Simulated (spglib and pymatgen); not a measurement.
**Zr$_{2}$PbC structure problem**

```
Zr2PbC
1.0
    3.40850     0.00000     0.00000
   -1.70425     2.95185     0.00000
    0.00000     0.00000    14.84444
Zr Pb C
4 2 2
Cartesian
  1.70425   0.98395  13.62081
  0.00000   1.96790   1.22363
  0.00000   1.96790   6.19859
  1.70425   0.98395   8.64585
  1.70425   0.98395   3.71111
  0.00000   1.96790  11.13333
  0.00000   0.00000   0.00000
  0.00000   0.00000   7.42222
```

Q: Give the reciprocal lattice vectors (with 2π) and the volume of the Brillouin zone.

A: rows in 1/Å:
```
1.8434  1.0643  0.0000
0.0000  2.1286  0.0000
0.0000  0.0000  0.4233
```

Zone volume 1.661 Å⁻³.

Q: How many irreducible k-points remain of a Γ-centred 12×12×2 mesh, with time reversal?

A: 38 of 288.

Coordinates from mp-1079992 of the Materials Project (computed, not measured). By spglib and pymatgen, symprec 0.01 Å.
